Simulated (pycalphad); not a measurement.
Source of the numbers: pycalphad with the COST 507 light-alloy database (1999); pressure 1 atm. No gas phase is included, though pure Al would boil below 3050 K. These are 1990s assessments: newer ones move some temperatures and phases. Diffusion is slow at the low end, where real alloys seldom reach equilibrium.

# W-4.087Al (wt.%): equilibrium cooling sequence

| T (K) | phases above | phases below |
|---|---|---|
| 1925.6 | bcc + liquid | AL2W + bcc |
| 1602.6 | AL2W + bcc | AL7W3 + bcc |
| 1580.0 | AL7W3 + bcc | AL77W23 + bcc |
| 1571.0 | AL77W23 + bcc | AL4W + bcc |

Changes were sought between steps of 100 K, so a narrower field can be missed. At the top of the range, 3050 K, the alloy is not yet fully liquid: it holds bcc + liquid.

Database names, with the compositions (at.%) that they take in these runs: AL2W: Al 67 W 33; AL4W: Al 80 W 20.
